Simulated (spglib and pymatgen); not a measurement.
Space group Cmcm (No. 63); a = 5.563 Å, b = 8.241 Å, c = 6.033 Å, α = 90.00°, β = 90.00°, γ = 90.00°

```json
[
 {"atom": "V", "site": "4c", "symmetry": "m2m", "x": "0.0000", "y": "0.6433", "z": "0.2500"},
 {"atom": "Cr", "site": "4a", "symmetry": "2/m..", "x": "0.0000", "y": "0.0000", "z": "0.0000"},
 {"atom": "O", "site": "8g", "symmetry": "..m", "x": "0.2334", "y": "0.0205", "z": "0.2500"},
 {"atom": "O", "site": "8f", "symmetry": "m..", "x": "0.0000", "y": "0.2354", "z": "0.5290"}
]
```

Question: Expand the sites to the full conventional cell.

Answer: 24 atoms, in fractional coordinates:

| atom | x | y | z |
|---|---|---|---|
| V | 0.0000 | 0.3567 | 0.7500 |
| V | 0.0000 | 0.6433 | 0.2500 |
| V | 0.5000 | 0.1433 | 0.2500 |
| V | 0.5000 | 0.8567 | 0.7500 |
| Cr | 0.0000 | 0.0000 | 0.0000 |
| Cr | 0.0000 | 0.0000 | 0.5000 |
| Cr | 0.5000 | 0.5000 | 0.0000 |
| Cr | 0.5000 | 0.5000 | 0.5000 |
| O | 0.2334 | 0.0205 | 0.2500 |
| O | 0.2334 | 0.9795 | 0.7500 |
| O | 0.2666 | 0.4795 | 0.7500 |
| O | 0.2666 | 0.5205 | 0.2500 |
| O | 0.7334 | 0.4795 | 0.7500 |
| O | 0.7334 | 0.5205 | 0.2500 |
| O | 0.7666 | 0.0205 | 0.2500 |
| O | 0.7666 | 0.9795 | 0.7500 |
| O | 0.0000 | 0.2354 | 0.5290 |
| O | 0.0000 | 0.2354 | 0.9710 |
| O | 0.0000 | 0.7646 | 0.0290 |
| O | 0.0000 | 0.7646 | 0.4710 |
| O | 0.5000 | 0.2646 | 0.0290 |
| O | 0.5000 | 0.2646 | 0.4710 |
| O | 0.5000 | 0.7354 | 0.5290 |
| O | 0.5000 | 0.7354 | 0.9710 |

Coordinates from mp-19418 of the Materials Project (computed, not measured). By spglib and pymatgen, symprec 0.01 Å.
